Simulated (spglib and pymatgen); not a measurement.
Simulated powder pattern, Cu Kα, λ = 1.54184 Å (kinematic, ideal powder, no thermal factors, no anomalous dispersion; the 14 strongest lines at most, above 1 %, up to 2θ = 90°):

| 2θ (°) | I/Imax (%) |
|---|---|
| 29.26 | 11 |
| 33.33 | 100 |
| 36.53 | 87 |
| 39.04 | 47 |
| 43.56 | 28 |
| 44.53 | 18 |
| 44.94 | 10 |
| 54.17 | 14 |
| 58.90 | 24 |
| 59.91 | 26 |
| 64.05 | 12 |
| 71.03 | 22 |
| 71.94 | 12 |
| 75.35 | 10 |

### Question
Which structure gives this pattern?
(A) Tm(MnGe)2, I4/mmm (No. 139), a = b = 4.0405 Å, c = 10.9200 Å, α = β = γ = 90.00°
(B) TmGaAg, C2/m (No. 12), a = 10.3823 Å, b = 4.4590 Å, c = 7.0083 Å, α = γ = 90.00°, β = 131.74°
(C) TmAgGe, P-62m (No. 189), a = b = 7.0489 Å, c = 4.1555 Å, α = β = 90.00°, γ = 120.00°
(D) Tm(AlGe)2, P-3m1 (No. 164), a = b = 4.2202 Å, c = 6.5233 Å, α = β = 90.00°, γ = 120.00°

### Answer
C, TmAgGe, P-62m (No. 189), a = b = 7.0489 Å, c = 4.1555 Å, α = β = 90.00°, γ = 120.00°

Other candidates: Tm(AlGe)2, DFT-relaxed, Materials Project mp-1206602; Tm(MnGe)2, DFT-relaxed, Materials Project mp-3985; TmGaAg, DFT-relaxed, Materials Project mp-1216629.

The structure is the DFT-relaxed one (GGA, GGA+U or r2SCAN) of Materials Project entry mp-1078772. (spglib and pymatgen; tolerance 0.01 Å.)
